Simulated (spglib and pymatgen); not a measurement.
## TaZn2N3: a form to analyse

```
TaZn2N3
1.0
    4.90576    -2.87052     0.00000
    4.90576     2.87052     0.00000
    0.00000     0.00000     5.39302
Ta Zn N
2 4 6
Direct
  0.33022   0.66978   0.48772
  0.66978   0.33022   0.98772
  0.01032   0.33348   0.49756
  0.98968   0.66652   0.99756
  0.66652   0.98968   0.49756
  0.33348   0.01032   0.99756
  0.98963   0.32969   0.87460
  0.01037   0.67031   0.37460
  0.67031   0.01037   0.87460
  0.32969   0.98963   0.37460
  0.34573   0.65427   0.85596
  0.65427   0.34573   0.35596
```

Question: Give the reciprocal lattice vectors (with 2π) and the volume of the Brillouin zone.

Answer: rows in 1/Å:
```
 0.6404  -1.0944   0.0000
 0.6404   1.0944   0.0000
 0.0000   0.0000   1.1651
```

Zone volume 1.633 Å⁻³.

Question: How many irreducible k-points remain of a Γ-centred 8×8×6 mesh, with time reversal?

Answer: 84 of 384.

Coordinates from mp-1029387 of the Materials Project (computed, not measured). By spglib and pymatgen, symprec 0.01 Å.
